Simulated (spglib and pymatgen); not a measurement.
**DyTc$_{2}$ structure problem**

DyTc₂: hexagonal, a = 5.3424 Å, b = 5.3424 Å, c = 8.8446 Å, α = 90.00°, β = 90.00°, γ = 120.00°.

Task: Compute d for (-2 -1 3) and (-1 2 1) and their interplanar angle.

Result: d(-2 -1 3) = 1.504 Å, d(-1 2 1) = 2.557 Å, angle between normals 97.0°; both lie in the zone [-7 -1 -5].

Task: Compute d for (231) and (310) and their interplanar angle.

Result: d(231) = 1.054 Å, d(310) = 1.283 Å, angle between normals 23.6°; both lie in the zone [-1 3 -7].

Task: Compute d for (0 3 -1) and (3 -1 1) and their interplanar angle.

Result: d(0 3 -1) = 1.519 Å, d(3 -1 1) = 1.716 Å, angle between normals 81.4°; both lie in the zone [2 -3 -9].

The structure is the DFT-relaxed one (GGA, GGA+U or r2SCAN) of Materials Project entry mp-1102084. (spglib and pymatgen; tolerance 0.01 Å.)
